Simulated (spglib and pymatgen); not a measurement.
```cif
data_C4P4Ru8Sm4
_chemical_formula_sum 'Sm4 P4 Ru8 C4'
_space_group_name_H-M_alt 'Cmcm'
_space_group_IT_number 63
_space_group_name_Hall '-C 2c 2'
_cell_length_a 3.86414
_cell_length_b 11.01060
_cell_length_c 7.13458
_cell_angle_alpha 90.000
_cell_angle_beta 90.000
_cell_angle_gamma 90.000
loop_
_atom_site_label
_atom_site_type_symbol
_atom_site_symmetry_multiplicity
_atom_site_Wyckoff_symbol
_atom_site_fract_x
_atom_site_fract_y
_atom_site_fract_z
_atom_site_occupancy
Sm1 Sm 4 c 0.00000 0.04621 0.75000 1
P1 P 4 c 0.00000 0.22990 0.25000 1
Ru1 Ru 8 f 0.00000 0.66646 0.05426 1
C1 C 4 b 0.00000 0.50000 0.00000 1
```

Problem. Which lines does a powder of this crystal give with Cu Kα radiation (λ = 1.54184 Å)?

Solution. Simulated powder pattern, Cu Kα, λ = 1.54184 Å (kinematic, ideal powder, no thermal factors, no anomalous dispersion; the 30 strongest lines at most, above 1 %, up to 2θ = 90°):

```
2θ (°)  I/Imax (%)    hkl
------  ----------  -----
27.47           17  (111)
29.84           36  (022)
33.68           79  (130)
34.94           40  (041)
35.20          100  (112)
36.02           34  (131)
41.36           29  (023)
41.43           14  (042)
45.54           16  (113)
47.03           30  (200)
51.22          7.9  (004)
51.54           12  (133)
54.42          7.3  (152)
56.38           10  (062)
56.70           12  (222)
57.52          5.9  (114)
59.91           16  (241)
62.28           25  (153)
63.90          6.1  (170)
64.39           15  (223)
64.45          7.3  (242)
65.38           13  (171)
70.92          7.8  (115)
72.06          5.6  (204)
74.97           10  (045)
76.40          8.1  (262)
78.74          6.6  (330)
79.61          8.9  (312)
80.66          6.4  (083)
88.12          8.3  (192)
```

Coordinates from mp-1079697 of the Materials Project (computed, not measured). Analysis: spglib and pymatgen, 0.01 Å.
